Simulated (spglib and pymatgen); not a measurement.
Hf2Bi: one structure

Data:

```xyz
6
Lattice="5.4476 -1.9256 0.0000 5.4476 1.9256 0.0000 -3.0084 0.0000 6.7017" Properties=species:S:1:pos:R:3 pbc="T T T"
Hf     1.4815     0.0000     0.3483
Hf     6.4053     0.0000     6.3534
Hf     3.0644     0.0000     4.8726
Hf     4.8224     0.0000     1.8291
Bi     7.9356     0.0000     2.4533
Bi    -0.0488     0.0000     4.2484
```

Reduce this cell to its standard setting and name the space group.

Monoclinic, point group 2/m, Pearson symbol mS12; the primitive cell holds 6 atoms. Sites, in one of the equivalent choices of origin:

Space group C2/m (No. 12); a = 10.8952 Å, b = 3.8513 Å, c = 7.3459 Å, α = γ = 90.00°, β = 114.18°

```csv
atom,site,symmetry,x,y,z
Hf,4i,m,0.1503,0.0000,0.0520
Hf,4i,m,0.0180,0.5000,0.2729
Bi,4i,m,0.1706,0.0000,0.6339
```

Coordinates from mp-1072744 of the Materials Project (computed, not measured). Worked out with spglib and pymatgen to 0.01 Å.
